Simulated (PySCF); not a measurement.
Gas-phase reaction: GeF2 + 2 H2 = GeH2 + 2 HF

Method: PySCF energies (xtb for GFN2) plus ideal-gas RRHO corrections (1 bar). † marks an energy on the PBE0/def2-TZVP geometry and frequencies; other levels use their own. MP2 and CCSD(T) freeze the core. 6-31G* has spherical d functions here. All species are closed-shell singlets. B3LYP is the form with VWN-RPA correlation. Ge: all electrons, no relativistic terms. GeH2: computed as isolated molecules; such fragments, hydroxides, amides, oligomers or adducts are transient or little studied in the gas. MP2 isn't extrapolated to the basis-set limit. CCSD(T) isn't extrapolated to the basis-set limit.

| level | ΔH°(298 K), kJ |
|---|---|
| B3LYP/6-31G* | 323 |
| CCSD(T)/def2-SVP† | ? |
| CCSD(T)/def2-TZVPP† | 225 |
| GFN2-xTB | ? |
| HF/def2-TZVP† | 219 |
| MP2/def2-SVP† | ? |
| PBE0/def2-SVP† | ? |
| PBE0/def2-TZVP | 236 |

**Question.** Some entries are withheld; supply them.

**Answer.** 
- CCSD(T)/def2-SVP†, ΔH°(298 K), kJ: 226
- GFN2-xTB, ΔH°(298 K), kJ: 379
- MP2/def2-SVP†, ΔH°(298 K), kJ: 242
- PBE0/def2-SVP†, ΔH°(298 K), kJ: 239
